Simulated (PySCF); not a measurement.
C₄H₅BO₂, SMILES O1B(OC=C1)C=C. Geometry: ωB97X-D3(BJ)/def2-SVP. This is a generated structure with no PubChem entry under its InChIKey; it may be hypothetical. Other conformers were not sampled.

These are ωB97X-D3(BJ)/def2-SVP (PySCF) values and carry that method's errors.

Harmonic wavenumbers (cm⁻¹): 83, 165, 220, 417, 500, 598, 609, 751, 784, 853, 887, 906, 1013, 1022, 1058, 1115, 1137, 1195, 1215, 1281, 1376, 1407, 1469, 1696, 1733, 3157, 3193, 3255, 3292, 3318. Rotational constants (GHz): 7.684, 1.998, 1.586; symmetry number 1.

### Question
Work out the zero-point energy and the ideal-gas rigid-rotor harmonic-oscillator thermochemistry at 298.15 K and 1 atm.

### Answer
ZPE = ½ Σ hcν = ½ × 39705 cm⁻¹ = 56.76 kcal/mol. H − E(el) = 61.21 kcal/mol. Entropy in cal/(mol K): translation 39.59, rotation 26.98, vibration 12.16, total 78.74. G − E(el) = 37.73 kcal/mol. Cp = 23.81 cal/(mol K). Modes under 150 cm⁻¹ make the vibrational entropy uncertain.
